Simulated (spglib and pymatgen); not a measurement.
```cif
data_Mn4O14V4
_chemical_formula_sum 'Mn4 V4 O14'
_space_group_name_H-M_alt 'C2'
_space_group_IT_number 5
_space_group_name_Hall 'C 2y'
_cell_length_a 6.57040
_cell_length_b 8.96285
_cell_length_c 5.09479
_cell_angle_alpha 90.000
_cell_angle_beta 102.311
_cell_angle_gamma 90.000
loop_
_space_group_symop_operation_xyz
  'x, y, z'
  '-x, y, -z'
  'x+1/2, y+1/2, z'
  '-x+1/2, y+1/2, -z'
loop_
_atom_site_label
_atom_site_type_symbol
_atom_site_symmetry_multiplicity
_atom_site_Wyckoff_symbol
_atom_site_fract_x
_atom_site_fract_y
_atom_site_fract_z
_atom_site_occupancy
Mn1 Mn 2 b 0.50000 0.81381 0.50000 1
Mn2 Mn 2 b 0.50000 0.18881 0.50000 1
V1 V 4 c 0.25635 0.50272 0.10301 1
O1 O 2 a 0.00000 0.00743 0.00000 1
O2 O 4 c 0.23199 0.16447 0.70465 1
O3 O 4 c 0.27211 0.33991 0.29087 1
O4 O 4 c 0.41823 0.00087 0.21763 1
```

Question: How many optical modes are there at Γ, of which symmetry, and which show in IR and Raman spectra?

Answer: Point group 2, 11 atoms in the primitive cell, 33 modes. Γ = 15A + 18B. Acoustic: A + 2B. IR active: 14A + 16B. Raman active: 14A + 16B. Silent: none. (Labels as in phonopy's character tables, standard setting.)

The structure is the DFT-relaxed one (GGA, GGA+U or r2SCAN) of Materials Project entry mp-1221818. Analysis: spglib and pymatgen, 0.01 Å.
